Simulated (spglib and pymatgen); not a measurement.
Space group Cmcm (No. 63); a = 12.6150 Å, b = 7.3276 Å, c = 9.4128 Å, α = β = γ = 90.00°

| atom | site | symmetry | x | y | z |
|---|---|---|---|---|---|
| Gd | 8g | ..m | 0.1644 | 0.1671 | 0.2500 |
| Ga | 8g | ..m | 0.3942 | 0.0583 | 0.2500 |
| Ga | 4c | m2m | 0.0000 | 0.1238 | 0.7500 |
| Ga | 8f | m.. | 0.0000 | 0.3357 | 0.0564 |
| Ga | 16h | 1 | 0.3342 | 0.3315 | 0.0698 |
| Co | 4a | 2/m.. | 0.0000 | 0.0000 | 0.0000 |
| Co | 8e | 2.. | 0.3292 | 0.0000 | 0.0000 |

### Question
Which lines does a powder of this crystal give with Fe Kα radiation (λ = 1.93735 Å)?

### Answer
Simulated powder pattern, Fe Kα, λ = 1.93735 Å (kinematic, ideal powder, no thermal factors, no anomalous dispersion; the 30 strongest lines at most, above 1 %, up to 2θ = 90°):

```
2θ (°)  d (Å)  I/Imax (%)    hkl
------  -----  ----------  -----
32.96   3.414         6.2  (021)
33.10   3.401          13  (311)
35.78   3.154         6.2  (400)
37.64   3.003          13  (221)
43.26   2.628         3.9  (222)
43.40   2.620         9.8  (402)
47.65   2.398         8.1  (130)
47.91   2.386         6.4  (510)
47.97   2.383          49  (023)
48.07   2.379         100  (313)
48.62   2.353          26  (004)
49.27   2.324         5.1  (131)
49.43   2.317          19  (421)
51.51   2.229         6.4  (223)
53.92   2.137          13  (132)
54.16   2.128          13  (512)
54.60   2.112          67  (330)
54.87   2.103          33  (600)
60.36   1.927         4.5  (332)
61.26   1.901          12  (423)
64.17   1.824         3.6  (620)
69.46   1.700         5.4  (622)
75.51   1.582         7.6  (043)
75.82   1.577          15  (623)
76.09   1.572          12  (334)
76.26   1.569         7.3  (006)
76.32   1.568         5.9  (604)
81.84   1.479         5.7  (425)
84.39   1.442         3.9  (026)
84.47   1.441         7.5  (316)
```

Structure: Materials Project mp-866782, relaxed with DFT. (spglib and pymatgen; tolerance 0.01 Å.)
